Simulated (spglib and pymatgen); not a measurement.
Ba2DyBiO6 structure problem

Here is the system:

```cif
data_Ba2BiDyO6
_chemical_formula_sum 'Ba2 Dy1 Bi1 O6'
_space_group_name_H-M_alt 'P 1'
_space_group_IT_number 1
_cell_length_a 6.16192
_cell_length_b 6.16192
_cell_length_c 6.16192
_cell_angle_alpha 60.000
_cell_angle_beta 60.000
_cell_angle_gamma 60.000
loop_
_space_group_symop_operation_xyz
  'x, y, z'
loop_
_atom_site_label
_atom_site_type_symbol
_atom_site_fract_x
_atom_site_fract_y
_atom_site_fract_z
_atom_site_occupancy
Ba1 Ba 0.25000 0.25000 0.25000 1
Ba2 Ba 0.75000 0.75000 0.75000 1
Dy1 Dy 0.50000 0.50000 0.50000 1
Bi1 Bi 0.00000 0.00000 0.00000 1
O1 O 0.24439 0.75561 0.24439 1
O2 O 0.75561 0.24439 0.75561 1
O3 O 0.24439 0.75561 0.75561 1
O4 O 0.75561 0.24439 0.24439 1
O5 O 0.24439 0.24439 0.75561 1
O6 O 0.75561 0.75561 0.24439 1
```

Question: Reduce this cell to its standard setting and name the space group.

Answer: Cubic, point group m-3m, Pearson symbol cF40; the primitive cell holds 10 atoms. Sites, in one of the equivalent choices of origin:

Space group Fm-3m (No. 225); a = 8.7143 Å, b = 8.7143 Å, c = 8.7143 Å, α = 90.00°, β = 90.00°, γ = 90.00°

```tsv
atom	site	symmetry	x	y	z
Ba	8c	-43m	0.2500	0.2500	0.2500
Dy	4b	m-3m	0.5000	0.5000	0.5000
Bi	4a	m-3m	0.0000	0.0000	0.0000
O	24e	4m.m	0.0000	0.0000	0.2444
```

Coordinates from mp-545659 of the Materials Project (computed, not measured). Worked out with spglib and pymatgen to 0.01 Å.
